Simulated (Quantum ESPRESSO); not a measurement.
Quick settings and what they miss: MgPt3 (Pm-3m, 4 atoms in the cell)

Self-consistent single point.

```
MgPt3
1.0
    4.00315     0.00000     0.00000
    0.00000     4.00315     0.00000
    0.00000     0.00000     4.00315
Mg Pt
1 3
Direct
  0.00000   0.00000   0.00000
  0.00000   0.50000   0.50000
  0.50000   0.00000   0.50000
  0.50000   0.50000   0.00000
```

Method of the run: LDA (PZ), GBRV 1.5 ultrasoft (LDA) pseudopotentials (plane waves; Quantum ESPRESSO 7.5).

Base settings: ecutwfc = 40 Ry; ecutrho = 320 Ry; occupations = smearing; smearing = mp; degauss = 0.019992 Ry; potentials = {Mg: mg_lda_v1.4.uspp.F.UPF, Pt: pt_lda_v1.4.uspp.F.UPF}; K_POINTS = automatic 6 6 6 0 0 0; conv_thr = 1e-10 Ry; mixing_beta = 0.4.

Tight run (finer mesh or higher cutoff; not a proven limit): ecutwfc: 40 Ry → 56 Ry; ecutrho: 320 Ry → 448 Ry; conv_thr: 1e-10 Ry → 7.3e-11 Ry; K_POINTS: automatic 6 6 6 0 0 0 → automatic 9 9 9 0 0 0. It gave Fermi level (on the code's own zero) 16.97 eV; pressure -17.15 GPa.

Quick runs, as changes from the base:
- A: the base itself
- B: ecutwfc: 40 Ry → 20 Ry; ecutrho: 320 Ry → 160 Ry; K_POINTS: automatic 6 6 6 0 0 0 → automatic 4 4 4 0 0 0
- C: ecutwfc: 40 Ry → 24 Ry; ecutrho: 320 Ry → 192 Ry; smearing: mp → gauss; degauss: 0.019992 Ry → 0.0099958 Ry; K_POINTS: automatic 6 6 6 0 0 0 → automatic 1 1 1 1 1 1
- D: ecutwfc: 40 Ry → 24 Ry; ecutrho: 320 Ry → 192 Ry; degauss: 0.019992 Ry → 0.0147 Ry; conv_thr: 1e-10 Ry → 7.3e-06 Ry; K_POINTS: automatic 6 6 6 0 0 0 → automatic 3 3 3 1 1 1

Energies are extrapolated to zero smearing width, which holds to low order in the width alone (under cold and Methfessel-Paxton smearing the free energy itself is taken).

Dashes: pressure of D, not trusted under this conv_thr with d or f elements.

The count of work is k-points × plane waves × bands × iterations; it is no time. 

The starting cell comes from a database of computed structures (which also holds hypothetical and non-ambient phases and stackings), without a prior relaxation at this level. Its lattice was rescaled by a random factor within 2.5 % of one. Spin polarisation is off. In the base run, with a pressure of about -18 GPa the cell is away from its equilibrium volume at this level.

```csv
run,energy less tight (meV/atom),pressure less tight (GPa),count of work / tight
A,19.2,-0.51,0.35
B,5830.4,-294.97,0.062
C,4677.7,-28.04,0.015
D,1143.2,–,0.021
```

Among the runs at the tight run's level, the energy misses run from 19.2 to 5830.4 meV/atom.

Left out of this page: 2 runs of the series outside the window shown, repeating another row's setting, or not comparable.
